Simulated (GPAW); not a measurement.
# Optical response of ZrMnN2

Aim: the dielectric function of ZrMnN2, and the optical constants that follow from it.

Program: GPAW 26.7.0. Level of theory: DFT, LDA, plane-wave PAW (GPAW data sets), scalar-relativistic, RPA, optical limit. Results are calculated unless marked as measured.

This is a report of a sequence of runs, with most program output left out.

**1. The structure**

The structure is monoclinic, space group C2/m (No. 12). Conventional cell: a = 5.442 Å, b = 3.217 Å, c = 4.975 Å, α = 90.00°, β = 111.91°, γ = 90.00°. Nearest to Zr lie 6 N at 2.23 to 2.25 Å. Nearest to Mn lie 6 N at 2.09 to 2.11 Å. Nearest to N lie 3 Mn at 2.09 to 2.11 Å and 3 Zr at 2.23 to 2.25 Å. Farther neighbours and most contacts between anions are not listed.

As a file:

```cif
data_structure
_symmetry_space_group_name_H-M 'P 1'
_symmetry_Int_Tables_number 1
_cell_length_a 3.1610
_cell_length_b 3.1610
_cell_length_c 4.9751
_cell_angle_alpha 108.734
_cell_angle_beta 108.734
_cell_angle_gamma 61.171
_cell_volume 40.41
loop_
_atom_site_label
_atom_site_type_symbol
_atom_site_fract_x
_atom_site_fract_y
_atom_site_fract_z
_atom_site_occupancy
Zr1 Zr 0.50000 0.50000 0.00000 1
Mn2 Mn 0.00000 0.00000 0.50000 1
N3 N 0.26003 0.26003 0.27830 1
N4 N 0.73997 0.73997 0.72170 1
```

**2. Ground state**

The self-consistent density comes first; it also tells whether there is a gap, which decides the occupations and the need for a Drude term.

This step: DFT, LDA, plane-wave PAW (GPAW data sets), scalar-relativistic, ground state (GPAW 26.7.0).

gs.py

```python
from ase import Atoms
from ase.dft.bandgap import bandgap
from gpaw import GPAW, PW, FermiDirac

atoms = Atoms(['Zr', 'Mn', 'N', 'N'],
              cell=[[2.72120561, -1.60837626, 0.00000000],
                    [2.72120561, 1.60837626, 0.00000000],
                    [-1.85608601, 0.00000000, 4.61592343]],
              scaled_positions=[[0.50000000, 0.50000000, 0.00000000],
                                [0.00000000, 0.00000000, 0.50000000],
                                [0.26003200, 0.26003200, 0.27829600],
                                [0.73996800, 0.73996800, 0.72170400]],
              pbc=[True, True, True])
atoms.set_initial_magnetic_moments([0.0, 4.0, 0.0, 0.0])
atoms.calc = GPAW(mode=PW(400), xc='LDA', kpts={'size': (8, 8, 5), 'gamma': True},
                  occupations=FermiDirac(0.05), maxiter=150, txt='gs.txt')
print('energy (eV)', atoms.get_potential_energy())
print('Fermi level (eV)', atoms.calc.get_fermi_level())
print('valence electrons', atoms.calc.get_number_of_electrons())
print('gap (eV)', bandgap(atoms.calc, output=None)[0])
print('direct gap (eV)', bandgap(atoms.calc, direct=True, output=None)[0])
print('moments', atoms.get_magnetic_moments().round(3).tolist())
atoms.calc.write('gs.gpw')
```

Started as:

```
OMP_NUM_THREADS=1 python gs.py
```

It took 1.9 min on 1 thread of Arm Neoverse V1, shared host; peak memory 0.22 GiB.

This step gave:

```
energy       : -37.76 eV
Fermi energy : 12.21 eV
electrons    : 37
site moments : -0.07, 1.186, -0.008, -0.008 μB
```

There are states at the Fermi level within the smearing, so the occupations stay smeared and the carriers get a Drude term.

**3. Bands for the response**

The response needs many more empty bands than the density does.

This step: DFT, LDA, plane-wave PAW (GPAW data sets), scalar-relativistic, bands at fixed density (GPAW 26.7.0).

nscf.py

```python
from ase.dft.bandgap import bandgap
from gpaw import GPAW, FermiDirac

calc = GPAW('gs.gpw').fixed_density(kpts={'size': (12, 12, 8), 'gamma': True}, nbands=47, convergence={'bands': 41},
                                    occupations=FermiDirac(0.05), txt='nscf.txt')
print('gap (eV)', bandgap(calc, output=None)[0])
print('direct gap (eV)', bandgap(calc, direct=True, output=None)[0])
print('top band over the Fermi level (eV)', min(calc.get_eigenvalues(kpt=k)[40] for k in range(len(calc.get_ibz_k_points()))) - calc.get_fermi_level())
calc.write('full.gpw', mode='all')
```

Started as:

```
OMP_NUM_THREADS=1 python nscf.py
```

Wall time 8.8 min (1 thread); peak memory 0.62 GiB.

**4. Dielectric function, RPA**

Transitions between filled and empty bands, summed over the zone, give the optical response, so mesh, band count and broadening shape it.

The induced potential is part of this response.

This step: DFT, LDA, plane-wave PAW (GPAW data sets), scalar-relativistic, RPA, optical limit (GPAW 26.7.0).

df.py

```python
from gpaw.response.df import DielectricFunction

df = DielectricFunction('full.gpw', frequencies={'type': 'nonlinear', 'domega0': 0.03, 'omega2': 8},
                        ecut=50,
                        eta=0.1,
                        nbands=41,
                        rate=0.03,
                        txt='df.txt')
for direction in ['x', 'y', 'z']:
    df.get_dielectric_function(xc='RPA', direction=direction, filename=f'df_{direction}.csv')
```

Started as:

```
OMP_NUM_THREADS=1 python df.py
```

Wall time 96 s (1 thread); peak memory 0.35 GiB.

Some rows of df_x.csv (energy; Re and Im without local fields; Re and Im with them):

```text
0.000000, 6985.774012, -0.000000, 6985.634484, -0.000000
0.460735, 4.454047, 30.300622, 4.263242, 30.327767
0.943989, 9.365076, 16.520760, 9.092161, 16.448694
1.451455, 7.038949, 17.214101, 6.933051, 17.001848
1.984998, 7.489408, 13.183465, 7.436383, 13.053767
2.546682, 8.019061, 12.687149, 8.018788, 12.577419
3.138794, 6.212200, 14.886738, 6.311155, 14.803351
3.763875, 2.536297, 12.216689, 2.563751, 12.289339
4.424758, 1.858783, 8.812878, 1.784706, 8.842014
5.124608, 3.005647, 7.970493, 2.987172, 7.997181
5.866977, 2.196979, 10.520026, 2.156967, 10.611919
6.655862, -1.068541, 8.807458, -1.168125, 8.959925
7.495775, -1.576237, 6.058637, -1.759400, 6.207358
8.391833, -1.368203, 4.718856, -1.664711, 4.754784
9.349861, -0.260013, 4.202490, -0.544622, 4.094635
10.376517, -0.865833, 3.738704, -0.995450, 3.534382
11.479449, -1.242639, 3.277984, -1.371192, 3.184396
12.667487, -1.073009, 1.869491, -1.207401, 1.781116
13.950874, -0.189019, 1.591009, -0.364031, 1.431706
```

Sum at mesh points, not converged in k. The Im ε by photon energy; read off at these points:

```
photon energy (eV)  E ∥ x  E ∥ y  E ∥ z
             0.500   32.0   31.4   16.3
             0.556   33.5   31.5   16.2
             0.750   22.2   20.4   18.6
             1.000   16.4   17.9   22.0
             1.250   20.1   20.5   31.6
             1.500   16.1   16.1   27.1
             1.750   14.5   14.1   19.8
             2.000   13.0   13.0   19.2
             2.250   12.5   12.3   19.6
             2.500   12.5   11.9   17.8
             2.750   12.9   12.3   15.7
             3.000   13.7   13.3   15.1
             3.250   14.9   15.0   12.6
             3.500   12.9   13.3   11.3
             3.750   12.3   12.0   9.78
             4.000   10.4   10.5   8.44
             4.250   9.25   9.37   8.23
             4.500   8.67   8.32   7.81
             4.750   7.97   7.61   7.31
             5.000   7.87   7.69   7.72
             5.250   8.11   7.72   6.92
             5.500   8.74   8.70   7.36
             5.750   10.3   9.31   8.01
             5.867   10.6   9.63   8.12
             6.000   10.3   9.93   7.79
             6.250   10.2   10.4   7.89
             6.500   9.68   9.88   8.46
             6.750   8.65   9.43   8.68
             7.000   7.93   8.43   8.44
             7.250   6.94   7.42   8.16
             7.500   6.20   6.64   7.59
             7.750   6.06   6.38   6.09
             8.000   5.62   5.81   5.65
             8.250   5.05   4.93   4.76
             8.500   4.58   4.44   4.30
             8.750   4.25   4.15   3.89
             9.000   4.18   4.24   3.13
             9.250   3.94   4.64   2.63
             9.500   4.39   4.77   2.55
             9.750   4.33   4.31   2.27
            10.000   3.99   3.81   2.60
            10.250   3.46   3.48   2.97
            10.500   3.56   3.44   2.99
            10.750   3.46   3.40   3.34
            11.000   3.46   3.53   3.12
            11.250   3.40   3.45   2.90
            11.500   3.18   3.30   2.25
            11.750   2.94   2.96   1.95
            12.000   2.39   2.41   1.88
            12.250   2.10   2.12   1.84
            12.500   1.94   1.83   1.77
            12.750   1.70   1.63   1.72
            13.000   1.51   1.41   1.63
            13.250   1.46   1.36   1.82
            13.500   1.51   1.57   2.10
            13.750   1.42   1.49   2.06
            14.000   1.40   1.41   1.85
            14.250   1.35   1.40   1.64
            14.500   1.40   1.47   1.40
            14.750   1.44   1.48   1.42
```

Values under 1 per cm are given as 1; sum at mesh points, not converged in k. Absorption coefficient against photon energy:

```
photon energy (eV)  E ∥ x (1/cm)  E ∥ y (1/cm)  E ∥ z (1/cm)
             0.492         1.8e5         1.8e5         1.2e5
             1.010         2.1e5         2.2e5         2.2e5
             1.486         3.5e5         3.5e5         4.9e5
             1.985         3.9e5         4.0e5         5.1e5
             2.508         4.7e5         4.6e5         7.1e5
             3.018         6.2e5         6.1e5         8.4e5
             3.510         7.9e5         8.2e5         8.5e5
             3.980         9.1e5         8.9e5         8.3e5
             4.516         8.6e5         8.4e5         8.6e5
             4.981         8.3e5         8.2e5         9.0e5
             5.515         9.6e5         9.6e5         9.4e5
             6.021         1.3e6         1.2e6         1.1e6
             6.494         1.5e6         1.5e6         1.3e6
             6.985         1.6e6         1.6e6         1.5e6
             7.496         1.5e6         1.6e6         1.7e6
             8.026         1.6e6         1.7e6         1.7e6
             8.516         1.5e6         1.5e6         1.7e6
             9.023         1.5e6         1.5e6         1.6e6
             9.483         1.5e6         1.7e6         1.4e6
            10.026         1.7e6         1.7e6         1.2e6
            10.519         1.6e6         1.6e6         1.4e6
            11.029         1.7e6         1.7e6         1.6e6
            11.479         1.8e6         1.9e6         1.6e6
            12.023         1.8e6         1.9e6         1.4e6
            12.504         1.7e6         1.7e6         1.3e6
            13.000         1.5e6         1.5e6         1.2e6
            13.512         1.4e6         1.4e6         1.4e6
            14.040         1.3e6         1.3e6         1.5e6
            14.493         1.3e6         1.3e6         1.3e6
```

The loss function −Im 1/ε at q → 0 has structure finer than the step of the table below, so its rows give means over 0.5 eV, whole bins alone (the curve runs from 0.305 to 15.0 eV). Peaks (eV: height): E ∥ x 14.22: 0.736; E ∥ y 14.22: 0.706; E ∥ z 9.75: 0.404, 13.00: 0.612, 14.59: 0.728.

Sum at mesh points, not converged in k. Loss function −Im 1/ε at q → 0 against energy loss; means over each step:

```
energy loss (eV)   E ∥ x   E ∥ y   E ∥ z
             1.0  0.0428  0.0400  0.0226
             1.5  0.0494  0.0504  0.0353
             2.0  0.0573  0.0580  0.0458
             2.5  0.0575  0.0591  0.0546
             3.0  0.0580  0.0573  0.0693
             3.5  0.0722  0.0707  0.0886
             4.0  0.0928  0.0929   0.114
             4.5   0.111   0.115   0.128
             5.0   0.112   0.115   0.130
             5.5  0.0967  0.0992   0.126
             6.0  0.0949  0.0953   0.122
             6.5   0.104   0.100   0.117
             7.0   0.122   0.115   0.118
             7.5   0.147   0.138   0.121
             8.0   0.162   0.154   0.146
             8.5   0.196   0.201   0.175
             9.0   0.227   0.225   0.214
             9.5   0.227   0.203   0.323
            10.0   0.230   0.227   0.375
            10.5   0.261   0.265   0.321
            11.0   0.263   0.261   0.292
            11.5   0.260   0.252   0.348
            12.0   0.287   0.276   0.473
            12.5   0.360   0.351   0.533
            13.0   0.487   0.504   0.590
            13.5   0.595   0.606   0.486
            14.0   0.685   0.669   0.524
            14.5   0.706   0.687   0.674
```

The reflectivity at normal incidence has structure finer than the step of the table below, so its rows give means over 0.5 eV, whole bins alone (the curve runs from 0.305 to 15.0 eV). Peaks (eV: height): E ∥ x 7.04: 44.1, 11.94: 42.4; E ∥ y 3.30: 44.6, 6.99: 44.6, 9.96: 39.2, 12.02: 43.2; E ∥ z 1.31: 56.7, 7.67: 47.6, 11.40: 37.8, 14.04: 24.9.

Sum at mesh points, not converged in k. Reflectivity at normal incidence against photon energy; means over each step:

```
photon energy (eV)  E ∥ x (%)  E ∥ y (%)  E ∥ z (%)
               1.0       47.3       47.8       52.3
               1.5       45.7       45.6       54.4
               2.0       41.3       41.0       49.1
               2.5       40.4       39.6       49.7
               3.0       42.1       41.7       47.9
               3.5       43.0       43.5       44.9
               4.0       41.1       40.9       39.6
               4.5       36.0       35.6       35.6
               5.0       33.0       32.1       33.7
               5.5       34.9       34.1       32.5
               6.0       40.1       38.0       34.8
               6.5       42.9       42.1       37.0
               7.0       43.6       43.9       40.9
               7.5       41.6       42.6       45.6
               8.0       41.2       42.9       46.3
               8.5       39.0       39.0       45.5
               9.0       35.1       33.4       45.6
               9.5       33.3       36.2       36.8
              10.0       36.7       37.9       26.2
              10.5       34.1       34.5       27.2
              11.0       34.5       34.4       32.8
              11.5       37.8       38.5       36.3
              12.0       41.7       42.8       29.6
              12.5       39.5       41.3       25.3
              13.0       35.5       36.4       20.1
              13.5       28.3       26.7       20.4
              14.0       24.1       24.1       24.5
              14.5       19.2       19.7       21.7
```

Sum at mesh points, not converged in k. Table of Im ε, E ∥ x by photon energy; read off at these points:

```
photon energy (eV)  without local fields  with local fields
              0.50                  32.0               32.0
              1.00                  16.5               16.4
              1.28                  20.4               20.2
              1.50                  16.3               16.1
              2.00                  13.2               13.0
              2.50                  12.6               12.5
              3.00                  13.8               13.7
              3.22                  15.2               15.1
              3.50                  12.9               12.9
              4.00                  10.3               10.4
              4.50                  8.65               8.67
              5.00                  7.85               7.87
              5.50                  8.68               8.74
              5.87                  10.5               10.6
              6.00                  10.2               10.3
              6.50                  9.53               9.68
              7.00                  7.80               7.93
              7.50                  6.05               6.20
              8.00                  5.53               5.62
              8.50                  4.56               4.58
              9.00                  4.23               4.18
              9.50                  4.52               4.39
             10.00                  4.18               3.99
             10.50                  3.75               3.56
             11.00                  3.56               3.46
             11.50                  3.28               3.18
             12.00                  2.48               2.39
             12.50                  2.04               1.94
             13.00                  1.59               1.51
             13.50                  1.66               1.51
             14.00                  1.56               1.40
             14.50                  1.59               1.40
```

Optical constants at common wavelengths, from n + ik = √ε:

```
wavelength (nm)   n x    k x  R (%) x   1/α x   n y    k y  R (%) y   1/α y
            800  3.50  2.203     44.2   29 nm  3.49  2.215     44.3   29 nm
            633  3.35  1.968     41.2   26 nm  3.34  1.985     41.3   25 nm
            532  3.34  1.846     39.9   23 nm  3.35  1.864     40.2   23 nm
            450  3.30  1.946     40.8   18 nm  3.38  1.830     40.0   20 nm
            365  2.91  2.253     42.8   13 nm  2.99  2.327     43.9   12 nm
            248  2.38  1.653     32.7   12 nm  2.37  1.620     32.2   12 nm
            193  2.20  2.281     43.0  6.7 nm  2.29  2.253     42.4  6.8 nm
```

A polished face would reflect 43 % of daylight and look light grey (CIE x = 0.314, y = 0.330 under D65).

**5. What came out**

In words: At this level (LDA, RPA) ZrMnN2 is a metal. The mesh is too coarse to trust the carriers' weight, the reflectivity or the colour to better than tens of per cent. A polished face would reflect 43 % of daylight and look light grey (CIE x = 0.314, y = 0.330 under D65). The carriers' damping of 0.03 eV is typed, not computed; it shapes the response at the lowest energies. The magnetic state comes from one start and need not be the lowest. In this version of GPAW the matrix elements of the optical limit are incomplete, which can lower ε − 1 by up to a tenth where first-row anions or d states rule, and shift it by more in d metals. GPAW's carrier term has the form −ωp²/(ω + i·rate)², which damps like twice the rate and fails at low energy, so the curves leave the lowest energies out. The sum runs over mesh points 0.19 Å⁻¹ apart with no interpolation, so peaks are partly noise of the mesh, and the Drude plasma energy, a sum over the Fermi surface, isn't converged. Besides steps told in other documents, this task had 1 step that the program refused or didn't finish; those not told in a step above aren't shown.

[Machine, clock and banner lines and Python warnings are left out of the logs.]

[Logs are printed without paths, hosts, clocks, repeated set-up lines and the standing remarks that a program may print on its own settings, such as how far it seeks lower states.]

[Hosts, paths, dates, database ids (printed as entryN), source tags and the programs' standing remarks are cut or masked in the printed files.]
